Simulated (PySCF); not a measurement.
Gas-phase reaction: Sb₂ + 6 HBr → 2 SbBr₃ + 3 H₂

Method: PySCF energies plus ideal-gas RRHO corrections (1 bar). † marks an energy on the PBE0/def2-TZVP geometry and frequencies; other levels use their own. All species are closed-shell singlets. Sb: scalar-relativistic def2 core potential, no spin-orbit coupling. Br: all electrons, no relativistic terms. The harmonic model lacks anharmonicity and excited electronic states, which grow with temperature; levels with a mode under 35 cm⁻¹ are left out. Soft modes under 120 cm⁻¹ make the harmonic entropy rough for SbBr₃.

```tsv
level	ΔE electronic, kJ	ΔH°(298 K), kJ	ΔS°(298 K), J/K	ΔG°(600 K), kJ
BLYP/def2-TZVP†	-399	-401	-307	-222
PBE0/def2-TZVP	-421	-423	-307	-244
r2SCAN/def2-TZVP†	-457	-460	-307	-280
ωB97M-V/def2-TZVP†	-440	-442	-307	-263
ωB97X-V/def2-TZVP†	-448	-451	-307	-271
```
ΔH° is lowest at r2SCAN/def2-TZVP† and highest at BLYP/def2-TZVP†. No reference value is set beside these.
